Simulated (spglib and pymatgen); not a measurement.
```cif
data_Ba3CdNb2O9
_chemical_formula_sum 'Ba3 Nb2 Cd1 O9'
_space_group_name_H-M_alt 'P-3m1'
_space_group_IT_number 164
_space_group_name_Hall '-P 3 2"'
_cell_length_a 5.97633
_cell_length_b 5.97633
_cell_length_c 7.37928
_cell_angle_alpha 90.000
_cell_angle_beta 90.000
_cell_angle_gamma 120.000
loop_
_atom_site_label
_atom_site_type_symbol
_atom_site_symmetry_multiplicity
_atom_site_Wyckoff_symbol
_atom_site_fract_x
_atom_site_fract_y
_atom_site_fract_z
_atom_site_occupancy
Ba1 Ba 1 a 0.00000 0.00000 0.00000 1
Ba2 Ba 2 d 0.66667 0.33333 0.33158 1
Nb1 Nb 2 d 0.33333 0.66667 0.16990 1
Cd1 Cd 1 b 0.00000 0.00000 0.50000 1
O1 O 6 i 0.17614 0.35228 0.31399 1
O2 O 3 e 0.00000 0.50000 0.00000 1
```

Q: Which lines does a powder of this crystal give with Co Kα radiation (λ = 1.79026 Å)?

A: Simulated powder pattern, Co Kα, λ = 1.79026 Å (kinematic, ideal powder, no thermal factors, no anomalous dispersion; the 30 strongest lines at most, above 1 %, up to 2θ = 90°):

| 2θ (°) | d (Å) | I/Imax (%) | hkl |
|---|---|---|---|
| 34.67 | 3.004 | 100 | (0 1 -1 2)+(1 0 -1 2) |
| 34.86 | 2.988 | 98 | (1 1 -2 0) |
| 42.68 | 2.460 | 2.4 | (0003) |
| 43.01 | 2.442 | 7.4 | (0 2 -2 1)+(2 0 -2 1) |
| 49.98 | 2.119 | 60 | (2 0 -2 2)+(0 2 -2 2) |
| 62.01 | 1.738 | 19 | (1 0 -1 4)+(0 1 -1 4) |
| 62.39 | 1.728 | 38 | (1 2 -3 2)+(2 1 -3 2) |
| 62.51 | 1.725 | 19 | (3 0 -3 0) |
| 73.15 | 1.502 | 18 | (0 2 -2 4)+(2 0 -2 4) |
| 73.61 | 1.494 | 18 | (2 2 -4 0) |
| 83.66 | 1.342 | 18 | (2 1 -3 4) |
| 84.00 | 1.338 | 18 | (3 1 -4 2)+(1 3 -4 2) |
| 89.01 | 1.277 | 1.4 | (2 2 -4 3) |

The structure is the DFT-relaxed one (GGA, GGA+U or r2SCAN) of Materials Project entry mp-1214502. By spglib and pymatgen, symprec 0.01 Å.
